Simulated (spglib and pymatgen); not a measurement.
Cs2RbSmCl6 structure problem

```yaml
crystal:
  lattice:
    - [0.00000, 5.84582, 5.84582]
    - [5.84582, 0.00000, 5.84582]
    - [5.84582, 5.84582, 0.00000]
  atoms:
    - { symbol: Cs, position: [0.75000, 0.75000, 0.75000] }
    - { symbol: Cs, position: [0.25000, 0.25000, 0.25000] }
    - { symbol: Rb, position: [0.50000, 0.50000, 0.50000] }
    - { symbol: Sm, position: [0.00000, 0.00000, 0.00000] }
    - { symbol: Cl, position: [0.76900, 0.23100, 0.23100] }
    - { symbol: Cl, position: [0.23100, 0.76900, 0.76900] }
    - { symbol: Cl, position: [0.23100, 0.76900, 0.23100] }
    - { symbol: Cl, position: [0.76900, 0.23100, 0.76900] }
    - { symbol: Cl, position: [0.23100, 0.23100, 0.76900] }
    - { symbol: Cl, position: [0.76900, 0.76900, 0.23100] }
```

Convert this structure to an XYZ file.


```xyz
10
Lattice="0.0000 5.8458 5.8458 5.8458 0.0000 5.8458 5.8458 5.8458 0.0000" Properties=species:S:1:pos:R:3 pbc="T T T"
Cs     8.7687     8.7687     8.7687
Cs     2.9229     2.9229     2.9229
Rb     5.8458     5.8458     5.8458
Sm     0.0000     0.0000     0.0000
Cl     2.7008     5.8458     5.8458
Cl     8.9909     5.8458     5.8458
Cl     5.8458     2.7008     5.8458
Cl     5.8458     8.9909     5.8458
Cl     5.8458     5.8458     2.7008
Cl     5.8458     5.8458     8.9909
```

The structure is the DFT-relaxed one (GGA, GGA+U or r2SCAN) of Materials Project entry mp-1112118. By spglib and pymatgen, symprec 0.01 Å.
